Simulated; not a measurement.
# N on Cu(100): change of the work function, part 3 of 3

How does N on the hollow site change the work function of Cu(100) as the layer fills?

Plane-wave DFT, PBE, built-in PAW.

So far, work function, upper face (eV): step 2 (the clean slab) 4.57; step 3 (17 atoms, coverage 0.25 ML, cell 2x2) 4.95.

### Step 4. Adsorbate added, k-mesh 12×12×1, coverage 1 ML

System of this step: Cu4N (N/Cu(100)). The cell holds 5 atoms: 4 Cu and 1 N. Its edges and angles: a = 2.553 Å, b = 2.553 Å, c = 24.473 Å, α = 90.0°, β = 90.0°, γ = 90.0°. Vacuum lies along c.

Another coverage, to see how the dipoles act on each other as their distance changes.

input.yaml

```yaml
crystal:
  lattice:
    - [2.5526554801, 0.0, 0.0]
    - [0.0, 2.5526554801, 0.0]
    - [0.0, 0.0, 24.4733546572]
  atoms:
    - { symbol: Cu, position: [0.5, 0.5, 0.3677468874] }
    - { symbol: Cu, position: [0.0, 0.0, 0.4415005688] }
    - { symbol: Cu, position: [0.5, 0.5, 0.5165344156] }
    - { symbol: Cu, position: [0.0, 0.0, 0.5891292678] }
    - { symbol: "N", position: [0.5, 0.5, 0.6322531126] }
kpoints:
  mp_grid: { grid: [12, 12, 1] }
hamiltonian:
  xc: pbe
scf:
  occupations: { method: fermi_dirac, width: 0.1 }
  convergence: { dr2_threshold: 1.0e-08 }
efield:
  axis: 3
  dipole_correction: true
  ramp_position: 0.97
  ramp_width: 0.06
relax:
  f_tol: 0.02
  max_steps: 60
  constraints: [{ sites: [0, 1] }]
output:
  write_potential: true
  write_density: true
  volumetric_format: npy
```

On the command line:

```console
> dft run input.yaml --threads 4 --pin off --max-ram 6144MiB --backend cpu --events-out ev --progress --plain --runs-dir out
```

Numbers of over 12 decimals in the logs are rounded to 6 here.

Output:

```text
[...]
Crystal: 5 atoms, lattice volume = 159.470 Å³
Basis set: ecut = 420 eV, 3133 PW (Γ), exchange–correlation on 36×36×360 points (8 copies of the dense FFT grid, shifted against one another)
Bands: 49, of which v1, the nominal top of the filled ones, is band 41 counted from 1 (40 counted from 0)
Symmetry: 8 space group operations
[...]
k-points: 28 of 144
[...]
SCF iter   1: F=—  HF=-26880.839860 eV  |F-HF|=—  |Δ(HF+E_count)|=         —  Δρ=7.17e-3  dr2=7.29e-1  ethr=1.77e-3  p=-0.065 e·Å  D=-7.40e-2 V/Å  ΔV_dip=1.81 eV  dr2_dipole=2.49e-1  V_vac-E_F(+/−)=6.47/4.65 eV  ⟨swp⟩=9.7  Hψ=6539  notcnv=0  defer=18
[...]
SCF iter  11: F=-26880.821340 eV  HF=-26880.821340 eV  |F-HF|=3.64e-7  |Δ(HF+E_count)|=   1.14e-6  Δρ=2.47e-6  dr2=8.47e-9  ethr=1.23e-11  p=-0.085 e·Å  D=-9.67e-2 V/Å  ΔV_dip=2.37 eV  dr2_dipole=2.30e-9  V_vac-E_F(+/−)=6.94/4.58 eV  ⟨swp⟩=10.2  Hψ=9961  notcnv=0
SCF 1 converged in 11 iterations: F = -26880.821340 eV  dr2 = 8.47e-9
[...]
relax step   1: F+E_penalty+E_count = -26880.82134048 eV  Δ(F+E_penalty+E_count) = +0.000e0 eV  max|allowed force component| = 2.133e0 eV/Å  Δτ_max = 0.0000 Å  (11 SCF iters, accepted)
[...]
SCF iter  10: F=-26880.967078 eV  HF=-26880.967078 eV  |F-HF|=5.11e-8  |Δ(HF+E_count)|=   2.65e-7  Δρ=1.44e-6  dr2=5.57e-9  ethr=1.23e-11  p=-0.080 e·Å  D=-9.12e-2 V/Å  ΔV_dip=2.23 eV  dr2_dipole=1.19e-9  V_vac-E_F(+/−)=6.78/4.55 eV  ⟨swp⟩=8.6  Hψ=10160  notcnv=0
SCF 2 converged in 10 iterations: F = -26880.967078 eV  dr2 = 5.57e-9
relax step   2: F+E_penalty+E_count = -26880.96707783 eV  Δ(F+E_penalty+E_count) = -1.457e-1 eV  max|allowed force component| = 1.798e0 eV/Å  Δτ_max = 0.0498 Å  (10 SCF iters, accepted)
[...]
SCF iter  13: F=-26881.308683 eV  HF=-26881.308683 eV  |F-HF|=1.19e-8  |Δ(HF+E_count)|=   2.35e-7  Δρ=2.22e-6  dr2=5.46e-9  ethr=1.23e-11  p=-0.062 e·Å  D=-7.02e-2 V/Å  ΔV_dip=1.72 eV  dr2_dipole=1.42e-10  V_vac-E_F(+/−)=6.19/4.47 eV  ⟨swp⟩=9.8  Hψ=9668  notcnv=0
SCF 3 converged in 13 iterations: F = -26881.308683 eV  dr2 = 5.46e-9
relax step   3: F+E_penalty+E_count = -26881.30868273 eV  Δ(F+E_penalty+E_count) = -3.416e-1 eV  max|allowed force component| = 2.494e-1 eV/Å  Δτ_max = 0.1939 Å  (13 SCF iters, accepted)
[...]
relax step   4: F+E_penalty+E_count = -26881.31481471 eV  Δ(F+E_penalty+E_count) = -6.132e-3 eV  max|allowed force component| = 7.504e-2 eV/Å  Δτ_max = 0.0591 Å  (10 SCF iters, accepted)
[...]
relax step   5: F+E_penalty+E_count = -26881.31579543 eV  Δ(F+E_penalty+E_count) = -9.807e-4 eV  max|allowed force component| = 2.761e-2 eV/Å  Δτ_max = 0.0159 Å  (9 SCF iters, accepted)
SCF iter   1: F=—  HF=-26881.316019 eV  |F-HF|=—  |Δ(HF+E_count)|=         —  Δρ=7.51e-4  dr2=1.59e-3  ethr=9.10e-6  p=-0.061 e·Å  D=-6.91e-2 V/Å  ΔV_dip=1.69 eV  dr2_dipole=2.96e-4  V_vac-E_F(+/−)=6.17/4.48 eV  ⟨swp⟩=2.0  Hψ=2592  notcnv=0  defer=49
[...]
SCF iter   7: F=-26881.315892 eV  HF=-26881.315892 eV  |F-HF|=6.18e-8  |Δ(HF+E_count)|=   1.17e-7  Δρ=2.34e-6  dr2=7.81e-9  ethr=1.23e-11  p=-0.060 e·Å  D=-6.86e-2 V/Å  ΔV_dip=1.68 eV  dr2_dipole=9.38e-10  V_vac-E_F(+/−)=6.16/4.48 eV  ⟨swp⟩=8.6  Hψ=10207  notcnv=0
SCF 6 converged in 7 iterations: F = -26881.315892 eV  dr2 = 7.81e-9
relax step   6: F+E_penalty+E_count = -26881.31589216 eV  Δ(F+E_penalty+E_count) = -9.673e-5 eV  max|allowed force component| = 9.898e-4 eV/Å  Δτ_max = 0.0067 Å  (7 SCF iters, accepted)
[...]
SCF converged after 7 iterations
Free energy (F): -26881.315892 eV
[...]
Internal energy: -26881.262592 eV  (E = F + TS)
E sigma→0 (E₀):  -26881.289242 eV
Entropy (-TS):   -0.053300 eV (-10.660 meV/atom)
Fermi energy:    1.879164 eV
Dipole field:    D = -0.068682 V/Å  (p = -0.060529 e·Å, saw-weighted, corrected)
Work function:   Φ+ = 6.1581 eV   Φ− = 4.4773 eV
[...]
--- Forces (eV/Å), atoms counted from 1 ---
  atom   1  Cu     0.00000000     0.00000000     0.09153935
  atom   2  Cu    -0.00000000     0.00000000    -0.09194884
  atom   3  Cu     0.00000000     0.00000000     0.00072330
  atom   4  Cu     0.00000000     0.00000000     0.00066525
  atom   5  N     -0.00000000     0.00000000    -0.00098976
  max |Σ_I F_I| component: 1.07e-5 eV/Å
--- Band table (eV; the first three rows and the last of 28) ---
  k-point 0: bands = [... 37 lower, 0.3788, 0.3788, 0.4405, 1.8170, 1.8170, 1.8816, 3.8138, 6.2526, ... 4 higher]
  k-point 1: bands = [... 37 lower, 0.2779, 0.3765, 0.4310, 1.4754, 2.0423, 2.1325, 3.9885, 6.4156, ... 4 higher]
  k-point 2: bands = [... 37 lower, 0.3099, 0.3459, 0.4371, 0.9705, 2.5718, 2.6049, 4.4874, 6.9017, ... 4 higher]
  k-point 27: bands = [... 37 lower, 0.5656, 0.8182, 2.6472, 4.7489, 4.7489, 7.6383, 7.6383, 8.4208, ... 4 higher]
--- Relaxed structure (6 steps of the walk, 6 accepted, 0 SCFs on fresh bases) ---
  F+E_penalty+E_count = -26881.31589216 eV   max|allowed force component| = 9.898e-4 eV/Å
  atoms:
    - { symbol: Cu, position: [0.5, 0.5, 0.367747] }
    - { symbol: Cu, position: [0.0, 0.0, 0.441501] }
    - { symbol: Cu, position: [0.5, 0.5, 0.515395] }
    - { symbol: Cu, position: [0, 0.0, 0.600141] }
    - { symbol: N, position: [0.5, 0.5, 0.623638] }
```

It took 58 s on 4 threads of AMD EPYC (Zen 3), shared host; peak memory 0.57 GiB; 3.6 min of CPU time.

Step by step:

```csv
step,energy less that of the first step (eV),largest force component (eV/Å)
1,0.0000,2.1334
2,-0.1457,1.7977
3,-0.4873,0.2494
4,-0.4935,0.0750
5,-0.4945,0.0276
6,-0.4946,0.0010
```

The run keeps the 8 symmetry operations that it works with, so distortions that break them were not tested.

The atoms that moved most (Å):

| atom | dx | dy | dz | length |
| --- | --- | --- | --- | --- |
| Cu4 | 0.000 | 0.000 | 0.269 | 0.269 |
| N5 | 0.000 | 0.000 | -0.211 | 0.211 |
| Cu3 | 0.000 | 0.000 | -0.028 | 0.028 |

The relaxed structure:

```xyz
5
Lattice="2.5527 0.0000 0.0000 0.0000 2.5527 0.0000 0.0000 0.0000 24.4734" Properties=species:S:1:pos:R:3
Cu    1.2763    1.2763    9.0000
Cu    0.0000    0.0000   10.8050
Cu    1.2763    1.2763   12.6134
Cu    0.0000    0.0000   14.6875
N     1.2763    1.2763   15.2625
```

This step gave:

| Item | Value |
| --- | --- |
| energy at zero smearing | -26881.2892 eV |
| work function, upper face | 6.158 eV |
| work function, lower face | 4.477 eV |
| dipole along the normal | -0.06053 e·Å |
| step between the vacuum levels | 1.681 eV |

Running mean over 1.805 Å of the planar mean; the ramp of the sawtooth is left out. Electron's electrostatic potential energy less the Fermi level against z:

| z (Å) | electron's electrostatic potential energy less the Fermi level (eV) |
| --- | --- |
| 3.0 | 4.48 |
| 3.5 | 4.48 |
| 4.0 | 4.48 |
| 4.5 | 4.48 |
| 5.0 | 4.48 |
| 5.5 | 4.47 |
| 6.0 | 4.44 |
| 6.5 | 4.35 |
| 7.0 | 4.02 |
| 7.5 | 2.65 |
| 8.0 | -1.47 |
| 8.5 | -6.18 |
| 9.0 | -8.30 |
| 9.5 | -8.63 |
| 10.0 | -8.73 |
| 10.5 | -8.79 |
| 11.0 | -8.78 |
| 11.5 | -8.70 |
| 12.0 | -8.67 |
| 12.5 | -8.66 |
| 13.0 | -7.92 |
| 13.5 | -6.81 |
| 14.0 | -8.36 |
| 14.5 | -12.7 |
| 15.0 | -13.5 |
| 15.5 | -8.94 |
| 16.0 | -1.64 |
| 16.5 | 4.08 |
| 17.0 | 5.82 |
| 17.5 | 6.10 |
| 18.0 | 6.15 |
| 18.5 | 6.16 |
| 19.0 | 6.16 |
| 19.5 | 6.16 |
| 20.0 | 6.16 |
| 20.5 | 6.16 |
| 21.0 | 6.16 |

The relaxation took 6 steps and lowered the energy by 0.49 eV; the largest force on the free atoms ends at 9.9e-4 eV/Å.

The covered face has 6.16 eV, +1.59 eV against the clean one; the bare back face has moved by -0.10 eV, a measure of how thin the slab is.

### Step 5. Work function against coverage

This step: plane-wave DFT, PBE, built-in PAW; work function against coverage.

The runs are now put side by side.

This step gave:

```
work function of the clean face     : 4.571 eV
largest change of the work function : 1.587 eV
```

The work function of the covered face by coverage:

```
coverage (adsorbates/nm²)  work function of the covered face (eV)
                     0.00                                    4.57
                     3.84                                    4.95
                    15.35                                    6.16
```

The dipole per adsorbate comes from the change of the cell's dipole. Coverage, by row:

```
coverage (1/nm²)  coverage (ML)  work function (eV)  change (eV)  dipole per adsorbate, positive end outwards (debye)  mean height of the added atoms over the highest substrate atom (Å)
           3.837           0.25               4.947       0.3761                                               -0.334                                                              0.4704
           15.35              1               6.158        1.587                                               -0.293                                                              0.5751
```

### Step 6. Outcome

```
work function of the clean face                        : 4.57 eV
work function at 0.25 ML                               : 4.95 eV
work function at 1 ML                                  : 6.16 eV
dipole per adsorbate at 0.25 ML, positive end outwards : -0.33 D
```

What this shows: N raises the work function of Cu(100) at the lowest coverage, by 0.38 eV: the adsorbate layer has its negative end outwards. The slab has 4 layers, at the tabulated experimental lattice constant, one starting site was run, and quantum-size effects of a slab this thin can reach one or two tenths of an eV.

[Logs are printed without paths, hosts, clocks, repeated set-up lines and the standing remarks that a program may print on its own settings, such as how far it seeks lower states.]

[Hosts, paths, dates, database ids (printed as entryN), source tags and the programs' standing remarks are cut or masked in the printed files.]

[Maps of the electrostatic potential energy from the program leave out the sawtooth potential of an applied field or a dipole correction, so their vacuum need not be flat; planar profiles and work functions include it.]
